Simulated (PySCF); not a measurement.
Gas-phase reaction: 3 Cd(CH₃)₂ = 3 Cd + 6 H₂ + C₆H₆

Computed with PySCF and rigid-rotor harmonic-oscillator thermochemistry at 1 bar. † marks an energy on the PBE0/def2-TZVP geometry and frequencies. All species are closed-shell singlets. Cd: scalar-relativistic def2 core potential, no spin-orbit coupling.

HF/def2-TZVP† gives ΔH°(298 K) = -8 kJ.

Question: What do M06-2X/def2-TZVP†, PBE0/def2-SVP†, r2SCAN/def2-TZVP† give?

Answer: M06-2X/def2-TZVP†: 36 kJ; PBE0/def2-SVP†: 143 kJ; r2SCAN/def2-TZVP†: 128 kJ. For scale, ΔH°(298 K) is -8 kJ at this level, 142 kJ at ωB97M-V/def2-TZVP†, and runs from -51 to 252 kJ over the 15 levels computed.
